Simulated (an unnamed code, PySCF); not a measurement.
The pair A = AsH3 (SMILES [AsH3]) (first 4 atoms), B = CH3Br (SMILES CBr); geometry from B3LYP-D3(BJ)/def2-TZVP.
(charge 0, multiplicity 1):
```tsv
atom	x (Å)	y (Å)	z (Å)
As	-0.2496	0.6289	-0.0738
H	-0.3204	-0.8696	-0.3305
H	1.2625	0.5981	0.0964
H	-0.1438	0.9482	-1.5629
C	-1.3220	0.6732	3.7391
Br	0.0359	-0.7100	3.4577
H	-2.2151	0.1833	4.1106
H	-1.4985	1.1483	2.7803
H	-0.9272	1.3756	4.4646
```

Frozen-core correlation. Filled d and f shells under p-block atoms count as core. CBS: X⁻³ extrapolation of the correlation energy, Hartree–Fock from the larger set. MP2 and its Hartree–Fock in aug-cc-pVTZ are density fitted.

The values were computed with the unnamed code with Gaussian orbitals; PySCF for the dispersion terms.

The monomers are drawn apart, rigid, along the line of their centres of mass. Counterpoise-corrected interaction energies (kcal/mol):

| level | R = 5.277 Å | R = 6.792 Å |
|---|---|---|
| PBE/def2-TZVPPD | -0.3641 | -0.0845 |
| PBE-D3(BJ)/def2-TZVPPD | -0.6783 | -0.1562 |
| wB97M-V/def2-TZVPPD | -0.5524 | -0.1410 |
| MP2/CBS(aug-cc-pVDZ, aug-cc-pVTZ) + ΔCCSD(T)/aug-cc-pVDZ | -0.5731 | -0.1471 |

R is the distance of the centres of mass. Find the local exponent m of E ∝ R⁻ᵐ between the two points.


m = ln(E₁/E₂)/ln(R₂/R₁): PBE/def2-TZVPPD 5.8; PBE-D3(BJ)/def2-TZVPPD 5.8; wB97M-V/def2-TZVPPD 5.4; MP2/CBS(aug-cc-pVDZ, aug-cc-pVTZ) + ΔCCSD(T)/aug-cc-pVDZ 5.4. For scale, two fixed dipoles give m = 3, dipole and quadrupole 4, quadrupoles 5, and dispersion or dipole-induced dipole 6 at long range; at these distances several terms mix, and what is left of overlap and damping shifts m, so it need not match one of them.
